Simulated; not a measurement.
System: sum formula ZrOBr, net charge 0, doublet state. The spin state was set by rule; other spins were not relaxed. 
Structure (B3LYP-D3(BJ)/def2-TZVP minimum search):
```
Zr
O 1 1.7341
Br 1 2.5281 2 110.16
```
Charge 0, spin multiplicity 2.

Basis-set convergence of Hartree-Fock and MP2 correlation energies (hartree) with the program. Correlated levels leave the core frozen unless marked. Open shells are spin-unrestricted. No spin-orbit coupling. The frozen core is the preceding noble-gas configuration, with the filled d and f shells of earlier blocks. Past Kr the def2 sets carry scalar-relativistic core potentials.

| basis | functions | E(HF) | E(corr, MP2) |
|---|---|---|---|
| def2-SVPD | 98 | -2693.51348 | -0.42904 |
| def2-TZVPPD | 153 | … | … |

Q: Some entries are withheld; supply them.

A: 
- def2-TZVPPD, E(HF): -2693.93195
- def2-TZVPPD, E(corr, MP2): -0.51824
